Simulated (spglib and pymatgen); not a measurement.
```cif
data_Au2Nd2Sn2
_chemical_formula_sum 'Nd2 Sn2 Au2'
_space_group_name_H-M_alt 'P63/mmc'
_space_group_IT_number 194
_space_group_name_Hall '-P 6c 2c'
_cell_length_a 4.74810
_cell_length_b 4.74810
_cell_length_c 7.93426
_cell_angle_alpha 90.000
_cell_angle_beta 90.000
_cell_angle_gamma 120.000
loop_
_atom_site_label
_atom_site_type_symbol
_atom_site_symmetry_multiplicity
_atom_site_Wyckoff_symbol
_atom_site_fract_x
_atom_site_fract_y
_atom_site_fract_z
_atom_site_occupancy
Nd1 Nd 2 a 0.00000 0.00000 0.00000 1
Sn1 Sn 2 c 0.33333 0.66667 0.25000 1
Au1 Au 2 d 0.66667 0.33333 0.25000 1
```

**Question.** What layers does a cut along (100) meet, and what is the surface unit cell?

**Answer.** Surface mesh 4.748 Å × 7.934 Å, angle 90.0°, area 37.67 Å². The stacking repeats (up to a lateral shift) every 4.112 Å. Layers (atoms within 0.1 Å grouped), per mesh:

```json
[
 {"layer": "1", "height (Å)": "0.00", "atoms": "Nd2", "gap to next (Å)": "1.37"},
 {"layer": "2", "height (Å)": "1.37", "atoms": "Au Sn", "gap to next (Å)": "1.37"},
 {"layer": "3", "height (Å)": "2.74", "atoms": "Au Sn", "gap to next (Å)": "1.37"}
]
```

The structure is the DFT-relaxed one (GGA, GGA+U or r2SCAN) of Materials Project entry mp-1077772. Worked out with spglib and pymatgen to 0.01 Å.
